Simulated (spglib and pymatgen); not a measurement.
LiSmGe2: orthorhombic, a = 7.8036 Å, b = 3.9111 Å, c = 10.5487 Å, α = 90.00°, β = 90.00°, γ = 90.00°.

Problem. Compute d for (023) and (3 0 -1) and their interplanar angle.

Solution. d(023) = 1.709 Å, d(3 0 -1) = 2.526 Å, angle between normals 96.7°; both lie in the zone [-2 9 -6].

Problem. Give the spacings of the planes (3 3 -1) and (121) and the angle between them.

Solution. d(3 3 -1) = 1.158 Å, d(121) = 1.867 Å, angle between normals 20.7°; both lie in the zone [5 -4 3].

Problem. Give the spacings of the planes (1 -1 1) and (023) and the angle between them.

Solution. d(1 -1 1) = 3.319 Å, d(023) = 1.709 Å, angle between normals 126.1°; both lie in the zone [-5 -3 2].

Coordinates from mp-1188183 of the Materials Project (computed, not measured). (spglib and pymatgen; tolerance 0.01 Å.)
